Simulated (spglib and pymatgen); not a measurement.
Space group C2/m (No. 12); a = 5.952 Å, b = 10.293 Å, c = 6.037 Å, α = γ = 90.00°, β = 109.17°

```
atom  site  symmetry       x       y       z
----  ----  --------  ------  ------  ------
Ti      4g         2  0.0000  0.3270  0.0000
Ti      2a       2/m  0.0000  0.0000  0.0000
Ti      2d       2/m  0.0000  0.5000  0.5000
S       8j         1  0.2503  0.1674  0.2558
S       4i         m  0.2488  0.5000  0.2462
```

Q: Decompose the zone-centre vibrations into irreducible representations and say which are IR or Raman active.

A: Point group 2/m, 10 atoms in the primitive cell, 30 modes. Γ = 6Ag + 6Bg + 7Au + 11Bu. Acoustic: Au + 2Bu. IR active: 6Au + 9Bu. Raman active: 6Ag + 6Bg. Silent: none. (Labels as in phonopy's character tables, standard setting.)

Q: State what symmetry allows for the dielectric, piezoelectric and elastic tensors.

A: 
```
Item                                                                                                         Value
------------------------  ----------------------------------------------------------------------------------------
Point group                                                                                                    2/m
Centre of inversion                                                                                            yes
Chiral (Sohncke) group                                                                                          no
Spontaneous polarisation                                                                                 forbidden
Dielectric tensor                                                       4 independent; non-zero ε11, ε22, ε33, ε13
Piezoelectric tensor                                                                                      all zero
Elastic tensor            13 independent; non-zero C11, C12, C13, C15, C22, C23, C25, C33, C35, C44, C46, C55, C66
```

(Cartesian frame: b along y, a along x; Voigt indices.)

Coordinates from mp-1101099 of the Materials Project (computed, not measured). Worked out with spglib and pymatgen to 0.01 Å.
